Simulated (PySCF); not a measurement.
Gas-phase reaction: GeSe + 4 H + 2 SeF6 → 3 SeF4 + GeH4

Computed with PySCF and rigid-rotor harmonic-oscillator thermochemistry at 1 bar. † marks an energy on the PBE0/def2-TZVP geometry and frequencies; other levels use their own. MP2 freezes the core. 6-31G* has spherical d functions here. Open shells (unrestricted): H (multiplicity 2); the rest are closed-shell singlets. B3LYP is the form with VWN-RPA correlation. Ge, Se: all electrons, no relativistic terms. MP2 isn't extrapolated to the basis-set limit; its ΔH°(298 K) is -755.3 kJ in def2-SVP and -851.2 kJ in def2-TZVPP. The harmonic model lacks anharmonicity and excited electronic states, which grow with temperature; levels with a mode under 35 cm⁻¹ are left out.

ΔH° and ΔS° at 298 K: B3LYP/6-31G* -979 kJ, -184 J/K; HF/6-31G* -701 kJ, -187 J/K; MP2/def2-SVP† -755 kJ, -179 J/K; MP2/def2-TZVPP† -851 kJ, -179 J/K; PBE0/def2-SVP† -885 kJ, -179 J/K.

**Question.** With the heat capacities included, give log10 K (1 bar) at 500, 600, 1000, 1800, 2000 K from B3LYP/6-31G*, HF/6-31G*, MP2/def2-SVP†, MP2/def2-TZVPP†, PBE0/def2-SVP†.

**Answer.** 
```csv
T (K),B3LYP/6-31G*,HF/6-31G*,MP2/def2-SVP†,MP2/def2-TZVPP†,PBE0/def2-SVP†
500,92.4,63.1,69.3,79.3,82.9
600,75.2,50.7,55.9,64.3,67.2
1000,40.4,25.6,29.0,34.0,35.8
1800,16.9,8.6,10.7,13.5,14.5
2000,13.9,6.4,8.4,10.9,11.8
```
